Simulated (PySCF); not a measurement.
A structure optimised at PBE0-D3(BJ)/def2-TZVPD, used in a PySCF frequency run:

```xyz
2

Be     0.0000     0.0000    -0.9123
F      0.0000     0.0000     0.4055
```
Charge +1, spin multiplicity 1.

Task: Write its SMILES, formula and point group.

Result: [Be+][F], BeF, C∞v

Task: What are its rotational constants (standard atomic weights)?

Result: 47.611 GHz (linear rotor, B only)
